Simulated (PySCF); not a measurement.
Gas-phase reaction: C3H8 + CO2 ⇌ 2 CH3CHO (ethanal)

Computed with PySCF and rigid-rotor harmonic-oscillator thermochemistry at 1 bar. The comparison is the NASA 1993 polynomial table, which mixes measured and estimated data. † marks an energy on the PBE0/def2-TZVP geometry and frequencies. MP2 and CCSD(T) freeze the core. All species are closed-shell singlets. MP2 isn't extrapolated to the basis-set limit. CCSD(T) isn't extrapolated to the basis-set limit.

| level | ΔH°(298 K), kJ |
|---|---|
| table | 165.8 |
| CCSD(T)/def2-TZVPP† | 170.2 |
| M06-2X/def2-TZVP† | 168.5 |
| MP2/def2-SVP† | ___ |
| PBE0/def2-QZVP† | ___ |
| LDA/def2-TZVP† | ___ |

### Question
Complete the blanks.

### Answer

- MP2/def2-SVP†, ΔH°(298 K), kJ: 201.4
- PBE0/def2-QZVP†, ΔH°(298 K), kJ: 170.1
- LDA/def2-TZVP†, ΔH°(298 K), kJ: 175.7
